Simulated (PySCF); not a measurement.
3-hydroxypropanenitrile (C3H5NO), SMILES C(CCO)#N.

The structure is a stationary point at PBE0-D3(BJ)/def2-SVP. The values are those of a single conformer.

Two levels are set side by side: PBE/def2-TZVP (PySCF) and ωB97X/def2-TZVP (PySCF). Same geometry, gas phase. Differences are taken from unrounded values.

```csv
quantity,ωB97X
orbital gap (eV),13.53
highest occupied level (eV),-11.13
lowest empty level (eV),2.40
dipole moment (D),3.60
mean polarisability (bohr³),43.1
```

### Question
What does PBE give, and how far is it from ωB97X? (Estimate from the structure and the level; the computed values follow.)

### Answer

```json
[
 {"quantity": "orbital gap (eV)", "PBE": "6.40", "PBE minus ωB97X": "-7.13"},
 {"quantity": "highest occupied level (eV)", "PBE": "-7.01", "PBE minus ωB97X": "4.12"},
 {"quantity": "lowest empty level (eV)", "PBE": "-0.62", "PBE minus ωB97X": "-3.01"},
 {"quantity": "dipole moment (D)", "PBE": "3.62", "PBE minus ωB97X": "0.02"},
 {"quantity": "mean polarisability (bohr³)", "PBE": "45.1", "PBE minus ωB97X": "2.1"}
]
```

Without exact exchange PBE keeps part of each electron's self-repulsion, which lifts occupied levels and narrows the gap. PBE's more diffuse valence density responds more strongly to a field. Differences between two approximate levels are no errors against the true value.

Rough cost on one machine, each run with all the roots and properties that it gave: ωB97X against PBE within a factor of 2.
